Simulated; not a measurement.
# SiO2 (Ima2): excitons and absorption by GW and BSE

Wanted: the optical gap of SiO2 (Ima2), as against its quasiparticle gap.

Calculated with an electronic-structure code; G0W0 and the Bethe-Salpeter equation on LDA, plane waves, PAW.

## (1) The starting structure

Symmetry: Ima2, No. 46, orthorhombic system. The conventional cell has a = 10.217 Å, b = 7.958 Å, c = 4.957 Å, α = 90.00°, β = 90.00°, γ = 90.00°. Nearest to Si lie 4 O at 1.61 to 1.62 Å. Nearest to O lie 2 Si at 1.62 Å. O has 2 Si at 1.62 Å nearest. Nearest to O lie 2 Si at 1.61 Å. Farther neighbours and most contacts between anions are not listed.

The cell and positions come from the Crystallography Open Database and are kept as given unless a step says otherwise.

## (2) G0W0 for the gap opening

G0W0 replaces the xc potential by the self-energy, built once from these orbitals. Only a window of levels is corrected, while the sums run over the empty bands that the input names. This step takes PAW set soft_1 files.

This step: G0W0 on LDA, plane waves, PAW; PAW set soft_1.

Contents of input.yaml:

```yaml
crystal:
  lattice:
    - [-5.1085, 3.97895, 2.47825]
    - [5.1085, -3.97895, 2.47825]
    - [5.1085, 3.97895, -2.47825]
  atoms:
    - { symbol: Si, position: [0.8566, 0.60183, 0.45843] }
    - { symbol: Si, position: [0.1434, 0.39817, 0.54157] }
    - { symbol: Si, position: [0.8566, 0.89817, 0.75477] }
    - { symbol: Si, position: [0.1434, 0.10183, 0.24523] }
    - { symbol: O, position: [0.87536, 0.7641, 0.26992] }
    - { symbol: O, position: [0.49418, 0.60544, 0.73008] }
    - { symbol: O, position: [0.87536, 0.10544, 0.61126] }
    - { symbol: O, position: [0.49418, 0.2641, 0.38874] }
    - { symbol: O, position: [0.9661, 0.79157, 0.67453] }
    - { symbol: O, position: [0.11704, 0.29157, 0.32547] }
    - { symbol: O, position: [0.09431, 0.59431, 0.5] }
    - { symbol: O, position: [0.09431, 0.09431, 0.0] }
kpoints:
  mp_grid: { grid: [4, 4, 4] }
hamiltonian:
  xc: lda
  pseudopotentials: { kind: paw, paw: { folder: soft_1 }, xc_functional: pbe }
scf:
  occupations: { method: fixed }
gw:
  n_empty_bands: 1014
  ecut_chi: 170.0
  qp_bands: [v4, c4]
  qp_kpoints: band_edges
  screening: { model: contour_deformation }
```

Launch:

```sh
$ dft run input.yaml --threads 3 --pin off --max-ram 92160MiB --backend cuda --events-out ev --progress --plain --runs-dir out --devices 1 --max-vram 13GiB
```

Numbers of over 12 decimals in the logs are rounded to 6 here.

What it wrote:

```text
GPUs: using 1 of 1 available (devices: 1).
Engine: dft, x86_64-unknown-linux-gnu
Pseudopotentials: kind: paw
Pseudopotential: Si, paw, valence charge 4, recommended cutoff 420 eV (normal), soft_1/Si.paw
Pseudopotential: O, paw, valence charge 6, recommended cutoff 420 eV (normal), soft_1/O.paw
Functional definition: SPW92
  exchange = slater_x
  correlation = pw_c
device memory: the entry about to start is reckoned to put 3.7 GiB on a device that reports 23.4 GiB free (of which the cap on the GPU budget leaves the run 13.0 GiB)
GPU FFT provider: cuFFT
GPU libraries: cuBLAS 13.8.2, cuFFT 12.4.0, cuSOLVER 12.3.4
Crystal: 12 atoms, lattice volume = 201.496 Å³
Basis set: ecut = 420 eV, 3965 PW (Γ)
Bands: 44, of which v1, the nominal top of the filled ones, is band 32 counted from 1 (31 counted from 0)
Symmetry: 4 space group operations
Space group: Ima2 (ITA 46), of the structure as read, at distance tolerance 5.9e-5 Å
k-points: 18 of 64 (time reversal used)
Non-local potential: Si, projectors of the file, l = 0: 2, l = 1: 2, l = 2: 1
Non-local potential: O, projectors of the file, l = 0: 2, l = 1: 2, l = 2: 1
PAW form: soft (Blöchl's): semilocal exchange-correlation on the pseudo side does not see the compensation charge
PAW frozen core: Si, regenerated for the run's functional, and the local potential with it (the file was generated under x = pbe(κ = 0.804, μ = 0.219515), c = pbe(β = 0.066725))
PAW frozen core: O, regenerated for the run's functional, and the local potential with it (the file was generated under x = pbe(κ = 0.804, μ = 0.219515), c = pbe(β = 0.066725))
[...]
k-point 1: bands = [... 28 lower, -1.2822, -1.0408, -0.8134, -0.6249, 5.5983, 7.8210, 8.6565, 8.7221, ... 8 higher]
  k-point 2: bands = [... 28 lower, -1.1184, -1.1121, -0.7222, -0.5875, 6.2869, 6.9121, 8.5869, 8.6902, ... 8 higher]
  k-point 17: bands = [... 28 lower, -1.3955, -0.9810, -0.5105, -0.4875, 7.0862, 7.1689, 7.8616, 8.0395, ... 8 higher]
--- G₀W₀: contour deformation, 6 samples at zero and on the imaginary axis and 2 off it, 64 q-points, 1014 empty bands' worth ---
  eigenvalues of the whole cell's RPA ε∞ on this k-mesh (on a slab, of 1 + 4πα/V) = 1.9647, 2.0246, 2.0597; static W/v taken at q = 0 is 0.494345
  gw.qp_kpoints: band_edges: 18 of 18 stored k-points solved, in 1 pass; an edge of the gap read off the rows below is read off those points alone
    ik  band        ε_KS         Σx   Σc(E_QP)       V_xc       Z   E_QP_lin       E_QP  E_QP is
     0    29     -1.2637   -26.0569     3.9965   -20.0979  0.8000    -3.2628    -3.2262  root
     0    30     -1.1095   -26.0577     3.9086   -20.2117  0.8025    -3.0811    -3.0467  root
     0    31     -0.8448   -26.5283     3.9109   -20.7179  0.8027    -2.7762    -2.7442  root
     0    32     -0.6832   -26.2659     3.8971   -20.4691  0.8027    -2.6151    -2.5827  root
     0    33      5.2285    -6.2643    -3.0029   -10.7038  0.8776     6.6755     6.6651  root
     0    34      8.6747    -5.4006    -3.4480   -10.5791  0.8642    10.4246    10.4052  root
     0    35      8.6933    -5.8934    -3.3042   -10.8336  0.8755    10.3455    10.3292  root
     0    36      8.7502    -8.7380    -3.9135   -14.7399  0.8501    10.8695    10.8385  root
[...]
17    33      7.0862    -7.9279    -3.4118   -13.1166  0.8615     8.8821     8.8631  root
    17    34      7.1689    -7.0701    -3.2070   -11.9223  0.8654     8.8299     8.8141  root
    17    35      7.8616    -4.7100    -2.6857    -8.6928  0.8823     9.1681     9.1587  root
    17    36      8.0395    -7.7468    -3.4073   -12.9888  0.8588     9.8957     9.8742  root
[key lines of the parts left out:]
SCF converged after 10 iterations
Free energy (F): -6890.542976 eV
Fermi energy:    -0.399585 eV
```

Elapsed: 4.2 min, on 1 × NVIDIA H100 80GB HBM3 (shared by 6 runs) with 3 threads of AMD EPYC 7R13 (Zen 3), shared host; peak memory 5.3 GiB; 7.3 min of CPU time.

Reading the cycles: dr2 is the Hartree energy of the density residual (eV), the measure of convergence; HF is the Harris–Foulkes estimate of the energy, which meets the free energy F at convergence.

This step gave:

| Item | Value |
| --- | --- |
| bands summed | 1046 |
| RPA ε∞ on this mesh (eigenvalues) | 1.965, 2.025, 2.060 |
| plane waves in the screening matrix | 1007 |
| q-points in the mesh | 64 |
| G0W0 gap on the mesh | 8.927 eV |
| k of the valence top | 0, -0.5, -0.5 |
| k of the conduction bottom | 0, 0, 0 |
| starting gap on the mesh | 5.628 eV |
| Z at the valence top | 0.8031 |
| Z at the conduction bottom | 0.8776 |
| least direct G0W0 gap on the computed points | 9.248 eV |

The gap on the mesh goes from 5.63 eV to 8.93 eV, a correction of +3.30 eV. Between the two edge states, bare exchange in place of the xc potential would open the gap by 10.20 eV, and correlation takes back 6.90 eV.

The least gap on the mesh changes by +3.299 eV and the levels at the start's least direct gap part by 3.336 eV; the latter is taken as a rigid shift (scissors) of the empty bands in the next step.

## (3) Excitons and spectrum

Optical absorption needs the electron-hole interaction, solved here in a basis of vertical transitions on the mesh. The screening is rebuilt for this mesh, statically, with 327 empty bands and 150 eV, which need not match the G0W0 run that gave the shift.

This step: Bethe-Salpeter equation with static RPA screening on LDA, plane waves, PAW; PAW set soft_1.

Edit input.yaml of step 2 so:

```diff
@@ -26,6 +26,14 @@
 gw:
-  n_empty_bands: 1014
-  ecut_chi: 170.0
-  qp_bands: [v4, c4]
-  qp_kpoints: band_edges
-  screening: { model: contour_deformation }
+  n_empty_bands: 327
+  ecut_chi: 150
+  qp_bands: [v1, c1]
+  qp_kpoints: []
+  bse:
+    transition_bands: [v17, c8]
+    qp_source: scissors
+    spin: both
+    broadening: 0.15
+    e_max: 15
+    de: 0.1
+    n_excitons: 12
+    scissors: 3.336
```

What it wrote:

```text
GPUs: using 1 of 1 available (devices: 1).
[...]
GPU FFT provider: cuFFT
GPU libraries: cuBLAS 13.8.2, cuFFT 12.4.0, cuSOLVER 12.3.4
Crystal: 12 atoms, lattice volume = 201.496 Å³
Basis set: ecut = 420 eV, 3965 PW (Γ)
Bands: 44, of which v1, the nominal top of the filled ones, is band 32 counted from 1 (31 counted from 0)
Symmetry: 4 space group operations
[...]
k-points: 18 of 64 (time reversal used)
[...]
GPU buffer pool allocated for 110592 grid points (all kernels)
[...]
SCF iter   1: F=—  HF=-6896.831460 eV  |F-HF|=—  |Δ(HF+E_count)|=         —  Δρ=1.08e-1  dr2=2.11e1  ethr=3.10e-3  ⟨swp⟩=4.9  Hψ=3246  notcnv=0  defer=148
[...]
SCF iter  10: F=-6890.542976 eV  HF=-6890.542976 eV  |F-HF|=8.23e-9  |Δ(HF+E_count)|=   1.98e-8  Δρ=3.17e-6  dr2=1.64e-8  ethr=1.56e-10  ⟨swp⟩=4.1  Hψ=2402  notcnv=0
SCF 1 converged in 10 iterations: F = -6890.542976 eV  dr2 = 1.64e-8
[...]
NSCF: frozen V_eff on 18 k-points
[...]
G₀W₀ screening: q 1/18
[... further progress lines ...]
BSE kernel: spin channel 1/2
BSE solve: spin channel 1/2
BSE kernel: spin channel 2/2
BSE solve: spin channel 2/2
[...]
SCF converged after 10 iterations
Free energy (F): -6890.542976 eV
[...]
Internal energy: -6890.542976 eV  (E = F + TS)
E sigma→0 (E₀):  -6890.542976 eV
Fermi energy:    -0.399585 eV
[...]
--- Band table (eV; the first three rows and the last of 18) ---
  k-point 0: bands = [... 28 lower, -1.2637, -1.1095, -0.8448, -0.6832, 5.2285, 8.6747, 8.6933, 8.7502, ... 8 higher]
  k-point 1: bands = [... 28 lower, -1.2822, -1.0408, -0.8134, -0.6249, 5.5983, 7.8210, 8.6565, 8.7221, ... 8 higher]
  k-point 2: bands = [... 28 lower, -1.1184, -1.1121, -0.7222, -0.5875, 6.2869, 6.9121, 8.5869, 8.6902, ... 8 higher]
  k-point 17: bands = [... 28 lower, -1.3955, -0.9810, -0.5105, -0.4875, 7.0862, 7.1689, 7.8616, 8.0395, ... 8 higher]
--- G₀W₀: static screening alone, 64 q-points, 327 empty bands' worth ---
[...]
bands read: the sum over 359 bands ends inside a degenerate multiplet in 2 slots, whose members it reads at an even weight; the widest, k=7: bands 359 to 360 (counted from 1) at 1/2 each
  no quasiparticle row is asked (gw.qp_kpoints: []): no self-energy is formed
--- BSE, the full Hamiltonian: transition bands 16..40 (1-based), QP source scissors Δ = 3.3360 eV, η = 0.1500 eV ---
  direct gap over the transition bands E_g = 9.2477 eV
  independent-particle ε₂ (isotropic): the first peak in photon energy that reaches 0.5 of the largest value on the photon grid stands at 12.9000 eV
  singlet: D = 8736 transitions (at most N_k N_v N_c = 64·18·8), matrices of 305.32 MB by symmetry, their asymmetry as assembled 1.54e-10
    solver: dense (8736 poles)
    ε₂ (isotropic): the first peak in photon energy that reaches 0.5 of the largest value on the photon grid stands at 9.2000 eV
    lowest excitons Ω (binding E_g − Ω): Ω1 = 7.7055 eV (1.5422 eV) Ω2 = 7.9875 eV (1.2602 eV) Ω3 = 8.0886 eV (1.1590 eV)
  triplet (exchange-off; dark — its exciton energies are the physical product): D = 8736 transitions (at most N_k N_v N_c = 64·18·8), matrices of 305.32 MB by symmetry, their asymmetry as assembled 1.54e-10
    solver: dense (8736 poles)
[...]
```

Elapsed: 62 s, on 1 × NVIDIA H100 80GB HBM3 (shared by 6 runs) with 3 threads; peak memory 3.1 GiB.

bse_excitons_triplet.tsv:

```text
# bse excitons: channel = triplet (dark — its exciton energies are the physical product), n_excitons = 12 (ranked ascending in energy_ev)
# transition_bands = [16, 40] (1-based inclusive; [v17, c8]), kernel dimension D = 8736 (at most N_k N_v N_c = 64 x 18 x 8), memory of the matrices that symmetry leaves = 305317600 bytes
# qp_source = scissors, shift_ev = 3.336000
# broadening_ev = 0.150000
# hamiltonian = full (excitation and de-excitation coupled)
# exchange_cutoff = none
# solver = dense
# direct_gap_ev = 9.247658
# matrix_asymmetry = 1.538885e-10
# rank	energy_ev	weight_ang2	binding_ev
1	7.468817	1.523590e-1	1.778842
2	7.779126	1.056742e-1	1.468532
3	7.785494	3.009101e-3	1.462164
4	7.970883	0.000000e0	1.276776
5	8.010000	4.055151e-3	1.237658
6	8.113626	6.542022e-2	1.134033
7	8.326902	1.771037e-1	0.920756
8	8.334120	7.128985e-1	0.913538
9	8.600014	1.015716e-2	0.647644
10	8.690990	0.000000e0	0.556668
11	8.715658	3.506165e0	0.532000
12	8.743521	1.910668e-1	0.504138
```

Numbers from this step:

```
RPA ε∞ on this mesh (eigenvalues)                              : 1.965, 2.024, 2.060
lowest singlet exciton                                         : 7.705 eV
binding of the lowest state below the direct gap               : 1.542 eV
first strong exciton (over a fiftieth of the strongest listed) : 7.705 eV
direct gap of the transition levels                            : 9.248 eV
transitions in the window                                      : 8736
lowest triplet exciton                                         : 7.469 eV
triplet binding                                                : 1.779 eV
```

The binding is 1.8 times the screened Coulomb term of one mesh cell (0.86 eV), so it is not shown settled.

The lowest singlet stands at 7.705 eV, 1.542 eV under the least direct gap on its mesh.

Singlet. Lines of the exciton spectrum (strongest = 100):

```csv
position (eV),label,"weight, relative"
7.705,binding 1.542 eV,14
7.987,binding 1.260 eV,15
8.089,binding 1.159 eV,0.5
8.198,binding 1.050 eV,0.0
8.253,binding 0.994 eV,0.6
8.355,binding 0.893 eV,1.0
8.536,binding 0.711 eV,100
8.556,binding 0.691 eV,20
8.630,binding 0.618 eV,0.3
8.761,binding 0.487 eV,0.0
8.786,binding 0.461 eV,99
8.841,binding 0.407 eV,2.5
```

Labels count from the least direct gap. A state built on deeper or higher bands can be bound though it lies near or above that gap.

The ε₂ has structure finer than the step of the table below, so its rows give means over 1 eV, whole bins alone (the curve runs from 0 to 15 eV). Peaks (eV: height): BSE xx 9.3: 3.88, 10.1: 2.47; BSE yy 9.2: 3.61, 10.6: 1.88; BSE zz 9.1: 4.97, 10.0: 1.82; no interaction, no local fields xx 12.9: 3.00; no interaction, no local fields yy 13.0: 2.23.

Lorentzian half-width 0.15 eV; transition window only. Limits: finite bands, cutoff and mesh; exciton not shown settled in the k mesh. The ε₂ by photon energy; means over each step:

```csv
photon energy (eV),BSE xx,BSE yy,BSE zz,"no interaction, no local fields xx","no interaction, no local fields yy","no interaction, no local fields zz"
1,0.00136,0.00117,0.00139,6.5e-4,6.2e-4,6.7e-4
2,0.00290,0.00248,0.00296,0.00136,0.00128,0.00138
3,0.00486,0.00413,0.00496,0.00217,0.00204,0.00220
4,0.00767,0.00648,0.00784,0.00316,0.00298,0.00322
5,0.0122,0.0102,0.0125,0.00448,0.00422,0.00457
6,0.0210,0.0173,0.0216,0.00635,0.00599,0.00648
7,0.0440,0.0372,0.0450,0.00924,0.00873,0.00945
8,0.212,0.119,0.179,0.0143,0.0136,0.0147
9,2.00,1.64,2.20,0.0251,0.0257,0.0264
10,1.88,1.41,1.50,0.0746,0.0769,0.0885
11,0.989,1.17,1.21,0.455,0.461,0.513
12,0.849,0.813,1.03,1.25,1.20,1.28
13,0.746,0.744,0.793,2.47,2.11,2.08
14,0.375,0.537,0.347,1.39,1.51,1.88
```

## (4) Summary of results

- direct gap of the transition levels: 9.248 eV
- lowest singlet exciton: 7.705 eV (not shown settled in the k mesh)
- binding of the lowest state below the direct gap: 1.542 eV (not shown settled in the k mesh)
- first strong exciton (over a fiftieth of the strongest listed): 7.705 eV (not shown settled in the k mesh)
- lowest triplet exciton: 7.469 eV (not shown settled in the k mesh)
- BSE settings: 4×4×4 mesh, bands v17 to c8, scissors 3.336 eV, screening to 150 eV, broadening 0.15 eV
- known limits: not at the basis limit

**Reading.** The lowest singlet lies at 7.705 eV, 1.542 eV below the direct gap of 9.248 eV and is bright. The lowest triplet lies 237 meV below the lowest singlet; electron-hole exchange lifts the singlet. Averaged over the axes and within the window, the tallest peak of ε₂ lies at 12.9 eV without the electron-hole interaction and at 9.2 eV with it (not always the same feature), and its height goes from 2.4 to 3.5; the share of the area under ε₂ that lies below the direct gap goes from 1 % (broadening alone) to 21 %. One cell of this mesh carries a screened Coulomb term of about 0.86 eV (Madelung constant of a cube times e² over ε∞ and the supercell's size, a rough estimate for this lattice), and the binding is 1.8 times that, so this mesh alone does not show it settled. A rigid shift treats all transitions alike. In the G0W0 table the openings from the upper filled bands to the empty bands at the same k run from +3.13 to +4.05 eV (median +3.67), where the shift is +3.34 eV, so peaks stand off by such differences. Screening is static and electronic alone, with no phonons, and the spectrum holds only transitions inside the band window.

[Paths, hosts, dates, memory and timing lines, banners, echoed tables and standing remarks are left out of the program output.]

[Logs are printed without paths, hosts, clocks, repeated set-up lines and the standing remarks that a program may print on its own settings, such as how far it seeks lower states.]

[Runs of the session that timed out or met a known fault of the program may be left out.]

[Cells called generated may have been cut or substituted from an entry of the Crystallography Open Database or the Materials Project.]

[Hosts, paths, dates, database ids (printed as entryN), source tags and the programs' standing remarks are cut or masked in the printed files.]
